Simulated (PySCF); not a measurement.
Gas-phase reaction: 2 AlH + H2 + 2 Cl = 2 AlH2Cl

Energies from PySCF (xtb for GFN2), thermal terms from the rigid-rotor harmonic-oscillator model, ideal gas at 1 bar. † marks an energy on the PBE0/def2-TZVP geometry and frequencies; other levels use their own. MP2 freezes the core. 6-31G* has spherical d functions here. Open shells (unrestricted): Cl (multiplicity 2); the rest are closed-shell singlets. GFN2 has no spin-polarisation term. Spin-orbit splitting is ignored; it lowers the true energy and changes the entropy of Cl. AlH2Cl: computed as isolated molecules; such fragments, hydroxides, amides, oligomers or adducts are transient or little studied in the gas. MP2 isn't extrapolated to the basis-set limit.

```csv
level,"ΔH°(298 K), kJ"
GFN2-xTB,-1294
HF/6-31G*,[?]
HF/def2-TZVP†,-833
MP2/def2-TZVPP†,-1016
PBE0/def2-SVP†,[?]
PBE0/def2-TZVP,[?]
ωB97X-V/def2-TZVP†,-1006
```

Complete the blanks.


- HF/6-31G*, ΔH°(298 K), kJ: -811
- PBE0/def2-SVP†, ΔH°(298 K), kJ: -995
- PBE0/def2-TZVP, ΔH°(298 K), kJ: -986
